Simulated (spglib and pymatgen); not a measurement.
Space group P-6m2 (No. 187); a = 3.1729 Å, b = 3.1729 Å, c = 15.1187 Å, α = 90.00°, β = 90.00°, γ = 120.00°

```csv
atom,site,symmetry,x,y,z
Li,1e,-6m2,0.6667,0.3333,0.0000
Mg,2g,3m.,0.0000,0.0000,0.1637
Mg,2i,3m.,0.6667,0.3333,0.3322
Mg,1b,-6m2,0.0000,0.0000,0.5000
```

**Question.** Which reflections appear in the electron diffraction pattern down [010]?

**Answer.** one of each Friedel pair, out to 0.45 1/Å (kinematic intensities, thin crystal, no double diffraction; above 0.5 % of the strongest):

```json
[
 {"hkl": "001", "g (1/Å)": "0.066", "d (Å)": "15.119", "I (%)": "2.6"},
 {"hkl": "002", "g (1/Å)": "0.132", "d (Å)": "7.559", "I (%)": "2.6"},
 {"hkl": "003", "g (1/Å)": "0.198", "d (Å)": "5.040", "I (%)": "2.8"},
 {"hkl": "004", "g (1/Å)": "0.265", "d (Å)": "3.780", "I (%)": "3.0"},
 {"hkl": "005", "g (1/Å)": "0.331", "d (Å)": "3.024", "I (%)": "3.4"},
 {"hkl": "100", "g (1/Å)": "0.364", "d (Å)": "2.748", "I (%)": "32"},
 {"hkl": "101", "g (1/Å)": "0.370", "d (Å)": "2.703", "I (%)": "1.5"},
 {"hkl": "1 0 -1", "g (1/Å)": "0.370", "d (Å)": "2.703", "I (%)": "1.5"},
 {"hkl": "102", "g (1/Å)": "0.387", "d (Å)": "2.582", "I (%)": "1.6"},
 {"hkl": "1 0 -2", "g (1/Å)": "0.387", "d (Å)": "2.582", "I (%)": "1.6"},
 {"hkl": "006", "g (1/Å)": "0.397", "d (Å)": "2.520", "I (%)": "100"},
 {"hkl": "103", "g (1/Å)": "0.415", "d (Å)": "2.412", "I (%)": "68"},
 {"hkl": "1 0 -3", "g (1/Å)": "0.415", "d (Å)": "2.412", "I (%)": "68"},
 {"hkl": "104", "g (1/Å)": "0.450", "d (Å)": "2.223", "I (%)": "0.7"},
 {"hkl": "1 0 -4", "g (1/Å)": "0.450", "d (Å)": "2.223", "I (%)": "0.7"}
]
```

The structure is the DFT-relaxed one (GGA, GGA+U or r2SCAN) of Materials Project entry mp-1094588. Worked out with spglib and pymatgen to 0.01 Å.
